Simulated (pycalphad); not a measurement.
Source of the numbers: pycalphad with the COST 507 light-alloy database (1999); pressure 1 atm. The database dates from 1999; later assessments differ in places, in temperatures and in the compounds included. Diffusion is slow at the low end, where real alloys seldom reach equilibrium.

Molar enthalpy of Mg-6.54Al-2.18Li (at.%) in equilibrium (SER reference):

| T (K) | H (kJ/mol) | phases |
|---|---|---|
| 1050 | 29.64 | LIQUID |
| 1010 | 28.27 | LIQUID |
| 970 | 26.91 | LIQUID |
| 930 | 25.55 | LIQUID |
| 910 | 24.88 | LIQUID |
| 890 | 24.21 | LIQUID |
| 850 | 18.23 | HCP_A3 + LIQUID |
| 810 | 15.19 | HCP_A3 + LIQUID |
| 770 | 13.36 | HCP_A3 |
| 750 | 12.76 | HCP_A3 |
| 730 | 12.16 | HCP_A3 |
| 690 | 10.99 | HCP_A3 |
| 650 | 9.83 | HCP_A3 |
| 610 | 8.69 | HCP_A3 |
| 570 | 7.56 | HCP_A3 |
| 530 | 6.02 | HCP_A3 + ALMG_GAMMA + ALLI |
| 490 | 4.55 | HCP_A3 + ALMG_GAMMA + ALLI |
| 450 | 3.23 | HCP_A3 + ALMG_GAMMA + ALLI |
| 410 | 2.01 | HCP_A3 + ALMG_GAMMA + ALLI |
| 370 | 0.86 | HCP_A3 + ALMG_GAMMA + ALLI |

Cooling from 890 K to 770 K, across the freezing range, releases 10.9 kJ/mol, or 450 J/g. The slope is 33 J/(mol K) in the liquid and 30 J/(mol K) just below the solidus, where it includes any heat of precipitation. Liquidus 881 K, solidus 779 K. Changes were sought between steps of 20 K, so a narrower field can be missed.

Database names, with the compositions (at.%) that they take in these runs: ALLI: Al 51 Li 49 Mg 0; ALMG_GAMMA: Mg 59 Al 41. HCP_A3 is hcp.
